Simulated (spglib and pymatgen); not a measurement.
An unreduced description of a crystal follows.

```yaml
crystal:
  lattice:
    - [1.49657, 5.44139, -2.98220]
    - [5.01619, 0.74477, 3.87623]
    - [4.34245, -4.64816, 0.52892]
  atoms:
    - { symbol: F, position: [0.91085, 0.38717, 0.75648] }
    - { symbol: F, position: [0.91085, 0.87217, 0.27148] }
    - { symbol: F, position: [0.42585, 0.87217, 0.78648] }
    - { symbol: F, position: [0.42585, 0.87217, 0.27148] }
    - { symbol: F, position: [0.91085, 0.38717, 0.27148] }
    - { symbol: F, position: [0.42585, 0.38717, 0.27148] }
    - { symbol: Na, position: [0.16835, 0.12967, 0.27148] }
    - { symbol: Rb, position: [0.91835, 0.87967, 0.77148] }
    - { symbol: Rb, position: [0.41835, 0.37967, 0.77148] }
    - { symbol: Y, position: [0.66835, 0.62967, 0.27148] }
```

### Question
What is the symmetry of this crystal? Give space group, standard cell and sites.

### Answer
Cubic, point group m-3m, Pearson symbol cF40; the primitive cell holds 10 atoms. Sites, in one of the equivalent choices of origin:

Space group Fm-3m (No. 225); a = 9.027 Å, b = 9.027 Å, c = 9.027 Å, α = 90.00°, β = 90.00°, γ = 90.00°

```
atom  site  symmetry       x       y       z
----  ----  --------  ------  ------  ------
Rb      8c      -43m  0.2500  0.2500  0.2500
Na      4b      m-3m  0.5000  0.5000  0.5000
Y       4a      m-3m  0.0000  0.0000  0.0000
F      24e      4m.m  0.0000  0.0000  0.2425
```

The structure is the DFT-relaxed one (GGA, GGA+U or r2SCAN) of Materials Project entry mp-13926. By spglib and pymatgen, symprec 0.01 Å.
